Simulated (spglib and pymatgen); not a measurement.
## DyCoGe in Pnma

Space group Pnma (No. 62); a = 6.9674 Å, b = 4.2643 Å, c = 7.0306 Å, α = 90.00°, β = 90.00°, γ = 90.00°

```tsv
atom	site	symmetry	x	y	z
Dy	4c	.m.	0.4824	0.2500	0.3072
Co	4c	.m.	0.1471	0.2500	0.5621
Ge	4c	.m.	0.2000	0.7500	0.3916
```

The cell is strained by +2 % along [110]; perpendicular directions and fractional coordinates are kept.

Problem. Which space group has the crystal after this change?

Solution. Monoclinic, point group 2/m (order 4, from 8), Pearson symbol mP12. Sites in one of the equivalent settings:

Space group P2₁/c (No. 14); a = 4.288 Å, b = 7.031 Å, c = 7.069 Å, α = γ = 90.00°, β = 91.01°

```
atom  site  symmetry       x       y       z
----  ----  --------  ------  ------  ------
Dy      4e         1  0.2500  0.1928  0.0176
Co      4e         1  0.7500  0.4379  0.1471
Ge      4e         1  0.2500  0.6084  0.2000
```

Structure: Materials Project mp-1102863, relaxed with DFT. (spglib and pymatgen; tolerance 0.01 Å.)
